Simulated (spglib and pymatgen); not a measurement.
Space group I4/mmm (No. 139); a = b = 5.5352 Å, c = 6.6973 Å, α = β = γ = 90.00°

```csv
atom,site,symmetry,x,y,z
Sr,2b,4/mmm,0.0000,0.0000,0.5000
Ca,2a,4/mmm,0.0000,0.0000,0.0000
Cu,4d,-4m2,0.0000,0.5000,0.2500
O,8f,..2/m,0.2500,0.2500,0.2500
```

In the conventional cell, repeated periodically, the O atom at (0.2500, 0.2500, 0.2500) of the first cell is replaced by Sc; no atom relaxes.

Question: Give the symmetry of the changed crystal and its independent sites.

Answer: Monoclinic, point group 2/m (order 4, from 16), Pearson symbol mS32. Sites in one of the equivalent settings:

Space group C2/m (No. 12); a = b = 7.8279 Å, c = 6.6973 Å, α = β = γ = 90.00°

| atom | site | symmetry | x | y | z |
|---|---|---|---|---|---|
| Sr | 4i | m | 0.2500 | 0.5000 | 0.2500 |
| Ca | 4i | m | 0.2500 | 0.0000 | 0.2500 |
| Cu | 4g | 2 | 0.0000 | 0.2500 | 0.0000 |
| Sc | 2a | 2/m | 0.0000 | 0.0000 | 0.0000 |
| O | 4e | -1 | 0.2500 | 0.2500 | 0.0000 |
| O | 2c | 2/m | 0.5000 | 0.5000 | 0.5000 |
| Cu | 4h | 2 | 0.5000 | 0.2500 | 0.5000 |
| O | 2d | 2/m | 0.0000 | 0.5000 | 0.5000 |
| O | 4f | -1 | 0.2500 | 0.2500 | 0.5000 |
| O | 2b | 2/m | 0.0000 | 0.5000 | 0.0000 |

Coordinates from mp-1218363 of the Materials Project (computed, not measured). Worked out with spglib and pymatgen to 0.01 Å.
